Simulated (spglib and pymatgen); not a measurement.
# K$_{2}$S$_{2}$O$_{7}$ in C2/c

```cif
data_K8O28S8
_chemical_formula_sum 'K8 S8 O28'
_space_group_name_H-M_alt 'C2/c'
_space_group_IT_number 15
_space_group_name_Hall '-C 2yc'
_cell_length_a 12.24816
_cell_length_b 7.27234
_cell_length_c 7.26221
_cell_angle_alpha 90.000
_cell_angle_beta 93.919
_cell_angle_gamma 90.000
loop_
_atom_site_label
_atom_site_type_symbol
_atom_site_symmetry_multiplicity
_atom_site_Wyckoff_symbol
_atom_site_fract_x
_atom_site_fract_y
_atom_site_fract_z
_atom_site_occupancy
K1 K 8 f 0.35310 0.14702 0.14189 1
S1 S 8 f 0.10316 0.17973 0.36213 1
O1 O 8 f 0.16879 0.02559 0.42575 1
O2 O 8 f 0.15278 0.29301 0.22670 1
O3 O 8 f 0.05727 0.71249 0.00537 1
O4 O 4 e 0.00000 0.07421 0.25000 1
```

**Question.** How many optical modes are there at Γ, of which symmetry, and which show in IR and Raman spectra?

**Answer.** Point group 2/m, 22 atoms in the primitive cell, 66 modes. Γ = 16Ag + 17Bg + 16Au + 17Bu. Acoustic: Au + 2Bu. IR active: 15Au + 15Bu. Raman active: 16Ag + 17Bg. Silent: none. (Labels as in phonopy's character tables, standard setting.)

Coordinates from mp-562102 of the Materials Project (computed, not measured). By spglib and pymatgen, symprec 0.01 Å.
